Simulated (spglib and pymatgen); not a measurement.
## GdSnPd in Pnma

```cif
data_Gd4Pd4Sn4
_chemical_formula_sum 'Gd4 Sn4 Pd4'
_space_group_name_H-M_alt 'Pnma'
_space_group_IT_number 62
_space_group_name_Hall '-P 2ac 2n'
_cell_length_a 7.31311
_cell_length_b 4.65009
_cell_length_c 7.95465
_cell_angle_alpha 90.000
_cell_angle_beta 90.000
_cell_angle_gamma 90.000
loop_
_atom_site_label
_atom_site_type_symbol
_atom_site_symmetry_multiplicity
_atom_site_Wyckoff_symbol
_atom_site_fract_x
_atom_site_fract_y
_atom_site_fract_z
_atom_site_occupancy
Gd1 Gd 4 c 0.01063 0.25000 0.29551 1
Sn1 Sn 4 c 0.19151 0.25000 0.91262 1
Pd1 Pd 4 c 0.20293 0.75000 0.08429 1
```

### Question
Describe the stacking of atomic layers parallel to (001) and the surface mesh of an ideal cut.

### Answer
Surface mesh 4.650 Å × 7.313 Å, angle 90.0°, area 34.01 Å². The stacking repeats (up to a lateral shift) every 7.955 Å. Layers (atoms within 0.1 Å grouped), per mesh:

```csv
layer,height (Å),atoms,gap to next (Å)
1,0.01,Pd Sn,0.94
2,0.96,Gd,0.72
3,1.68,Gd,0.94
4,2.62,Sn Pd,1.37
5,3.99,Pd Sn,0.94
6,4.93,Gd,0.72
7,5.66,Gd,0.94
8,6.60,Sn Pd,1.37
```

Structure: Materials Project mp-1103503, relaxed with DFT. By spglib and pymatgen, symprec 0.01 Å.
